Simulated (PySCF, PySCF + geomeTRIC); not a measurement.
Another site gives an ion 52964.85 eV lower (`O=[CH][GeH3]`) at the level PBE-D3(BJ)/def2-TZVP // TPSSh-D3(BJ)/def2-TZVP (PySCF).

Method: TPSSh-D3(BJ)/def2-TZVP (PySCF + geomeTRIC). fastk is a local helper that only speeds up exchange builds. No frequencies were computed at this level.

```python
import json, numpy as np
from pyscf import gto, dft
from fastk import lowrank_exchange
atoms = """
N      2.313028    -0.729450    -0.492873
C      1.353003    -0.164540    -0.241984
C      0.135414     0.534837     0.080984
C     -1.042941    -0.418562     0.103942
O     -1.834121    -0.485644     0.994454
H     -0.047822     1.284700    -0.695954
H      0.236834     1.032523     1.049239
H     -1.113396    -1.053865    -0.797808
"""
def scf(charge, spin, dm0=None):
    mol = gto.M(atom=atoms, basis='def2-tzvp', ecp={}, charge=charge, spin=spin, verbose=3, max_memory=3780)
    mf = dft.KS(mol, xc='tpssh').density_fit(auxbasis="def2-universal-jkfit")
    mf.disp = 'd3bj'
    mf.grids.level = 3
    mf.conv_tol = 1e-8
    mf.max_cycle = 60
    mf.kernel(dm0)
    if not mf.converged:
        mf = mf.newton().run(mf.mo_coeff, mf.mo_occ).undo_soscf()
    return mf
mf = scf(0, 0)
from pyscf.geomopt.geometric_solver import kernel as optimize
path = []
done, mol = optimize(mf, maxsteps=80, assert_convergence=False, callback=lambda env: path.append((env["energy"], bool(env["g_scanner"].converged))))
res = dict(converged=bool(done and path[-1][1]), energy=path[-1][0], path=[e for e, c in path], xyz=mol.atom_coords(unit="Angstrom").tolist(), nao=mol.nao)
json.dump(res, open("result.json", "w"))
```

Output:

```
converged SCF energy = -246.172209053431
Geometry optimization cycle 1
converged SCF energy = -246.172209052846
cycle 1: E = -246.172209053  dE = -246.172  norm(grad) = 0.0402515
Geometry optimization cycle 2
converged SCF energy = -246.172749058635
cycle 2: E = -246.172749059  dE = -0.000540006  norm(grad) = 0.0142238
Geometry optimization cycle 3
converged SCF energy = -246.172538650045
cycle 3: E = -246.17253865  dE = 0.000210409  norm(grad) = 0.0231005
Geometry optimization cycle 4
converged SCF energy = -246.173179868237
cycle 4: E = -246.173179868  dE = -0.000641218  norm(grad) = 0.00121395
Geometry optimization cycle 5
converged SCF energy = -246.17319740511
cycle 5: E = -246.173197405  dE = -1.75369e-05  norm(grad) = 0.000931962
Geometry optimization cycle 6
converged SCF energy = -246.17325645854
cycle 6: E = -246.173256459  dE = -5.90534e-05  norm(grad) = 0.00162014
Geometry optimization cycle 7
converged SCF energy = -246.173286749154
cycle 7: E = -246.173286749  dE = -3.02906e-05  norm(grad) = 0.00187015
Geometry optimization cycle 8
converged SCF energy = -246.173314924929
cycle 8: E = -246.173314925  dE = -2.81758e-05  norm(grad) = 0.00176904
Geometry optimization cycle 9
converged SCF energy = -246.173333538695
cycle 9: E = -246.173333539  dE = -1.86138e-05  norm(grad) = 0.00128127
Geometry optimization cycle 10
converged SCF energy = -246.173345298395
cycle 10: E = -246.173345298  dE = -1.17597e-05  norm(grad) = 0.000574595
Geometry optimization cycle 11
converged SCF energy = -246.173346339269
cycle 11: E = -246.173346339  dE = -1.04087e-06  norm(grad) = 0.000238159
Geometry optimization cycle 12
converged SCF energy = -246.173346369118
cycle 12: E = -246.173346369  dE = -2.98489e-08  norm(grad) = 0.000128254
Geometry optimization cycle 13
converged SCF energy = -246.173346221973
cycle 13: E = -246.173346222  dE = 1.47145e-07  norm(grad) = 0.000176599
<class 'geometric.internal.Distance'> : 7
<class 'geometric.internal.Angle'> : 8
<class 'geometric.internal.LinearAngle'> : 2
<class 'geometric.internal.OutOfPlane'> : 1
<class 'geometric.internal.Dihedral'> : 6
<class 'geometric.internal.TranslationX'> : 1
<class 'geometric.internal.TranslationY'> : 1
<class 'geometric.internal.TranslationZ'> : 1
<class 'geometric.internal.RotationA'> : 1
<class 'geometric.internal.RotationB'> : 1
<class 'geometric.internal.RotationC'> : 1
Step    0 : Gradient = 1.423e-02/2.983e-02 (rms/max) Energy = -246.1722090528
Step    1 : Displace = 3.311e-02/5.300e-02 (rms/max) Trust = 1.000e-01 (=) Grad = 5.029e-03/8.383e-03 (rms/max) E (change) = -246.1727490586 (-5.400e-04) Quality = 0.540
Step    2 : Displace = 3.323e-02/7.355e-02 (rms/max) Trust = 1.000e-01 (=) Grad = 8.167e-03/1.666e-02 (rms/max) E (change) = -246.1725386500 (+2.104e-04) Quality = -0.255
Step    3 : Displace = 1.802e-02/3.522e-02 (rms/max) Trust = 1.661e-02 (-) Grad = 4.292e-04/6.647e-04 (rms/max) E (change) = -246.1731798682 (-6.412e-04) Quality = 1.039
Step    4 : Displace = 4.773e-03/8.438e-03 (rms/max) Trust = 2.350e-02 (+) Grad = 3.295e-04/5.017e-04 (rms/max) E (change) = -246.1731974051 (-1.754e-05) Quality = 1.788
Step    5 : Displace = 2.790e-02/4.949e-02 (rms/max) Trust = 3.323e-02 (+) Grad = 5.728e-04/1.116e-03 (rms/max) E (change) = -246.1732564585 (-5.905e-05) Quality = 1.332
Step    6 : Displace = 2.410e-02/4.309e-02 (rms/max) Trust = 4.699e-02 (+) Grad = 6.612e-04/1.123e-03 (rms/max) E (change) = -246.1732867492 (-3.029e-05) Quality = 1.378
Step    7 : Displace = 3.204e-02/5.991e-02 (rms/max) Trust = 6.646e-02 (+) Grad = 6.254e-04/1.377e-03 (rms/max) E (change) = -246.1733149249 (-2.818e-05) Quality = 1.135
Step    8 : Displace = 1.436e-02/2.683e-02 (rms/max) Trust = 9.399e-02 (+) Grad = 4.530e-04/9.879e-04 (rms/max) E (change) = -246.1733335387 (-1.861e-05) Quality = 1.440
Step    9 : Displace = 8.422e-03/1.446e-02 (rms/max) Trust = 1.329e-01 (+) Grad = 2.032e-04/4.323e-04 (rms/max) E (change) = -246.1733452984 (-1.176e-05) Quality = 1.195
Step   10 : Displace = 2.016e-03/3.674e-03 (rms/max) Trust = 1.880e-01 (+) Grad = 8.420e-05/1.739e-04 (rms/max) E (change) = -246.1733463393 (-1.041e-06) Quality = 0.930
Step   11 : Displace = 1.100e-03/1.981e-03 (rms/max) Trust = 2.658e-01 (+) Grad = 4.534e-05/7.670e-05 (rms/max) E (change) = -246.1733463691 (-2.985e-08) Quality = 0.087
Step   12 : Displace = 5.110e-04/9.109e-04 (rms/max) Trust = 5.502e-04 (-) Grad = 6.244e-05/1.385e-04 (rms/max) E (change) = -246.1733462220 (+1.471e-07) Quality = -0.565
Converged! =D
```

Cost: about 7 core-minutes (a rough figure).
